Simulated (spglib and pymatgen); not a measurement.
Space group R3m, hexagonal axes (No. 160); a = 5.8465 Å, b = 5.8465 Å, c = 28.3344 Å, α = 90.00°, β = 90.00°, γ = 120.00°

```csv
atom,site,symmetry,x,y,z
Ba,3a,3m,0.0000,0.0000,0.7081
Ba,3a,3m,0.0000,0.0000,0.2893
Ba,3a,3m,0.0000,0.0000,0.8690
Ba,3a,3m,0.0000,0.0000,0.1347
Sc,3a,3m,0.0000,0.0000,0.9984
Re,3a,3m,0.0000,0.0000,0.4196
W,3a,3m,0.0000,0.0000,0.5794
O,9b,.m,0.1736,0.3471,0.2120
O,9b,.m,0.0235,0.5117,0.1202
O,9b,.m,0.1763,0.3526,0.0438
O,9b,.m,0.0123,0.5061,0.2911
```

Problem. Treat the ions as point charges Ba +2, Sc +3, Re +7, W +6, O -2: what are the Madelung potentials and the lattice sum per formula unit?

Solution. Ewald energy -833.58 eV per Ba4ScReWO12 (-80429 kJ/mol). Potentials: Ba (3a at 0.000, 0.000, 0.708) -17.36 V, Ba (3a at 0.000, 0.000, 0.289) -18.55 V, Ba (3a at 0.000, 0.000, 0.869) -21.46 V, Ba (3a at 0.000, 0.000, 0.135) -20.98 V, Sc (3a) -33.18 V, Re (3a) -66.98 V, W (3a) -60.23 V, O (9b at 0.174, 0.347, 0.212) 21.03 V, O (9b at 0.023, 0.512, 0.120) 24.55 V, O (9b at 0.176, 0.353, 0.044) 27.02 V, O (9b at 0.012, 0.506, 0.291) 24.19 V (zero of potential: the cell average). This is the point-charge term alone, without repulsion, polarisation or covalency.

The structure is the DFT-relaxed one (GGA, GGA+U or r2SCAN) of Materials Project entry mp-1228167. Analysis: spglib and pymatgen, 0.01 Å.
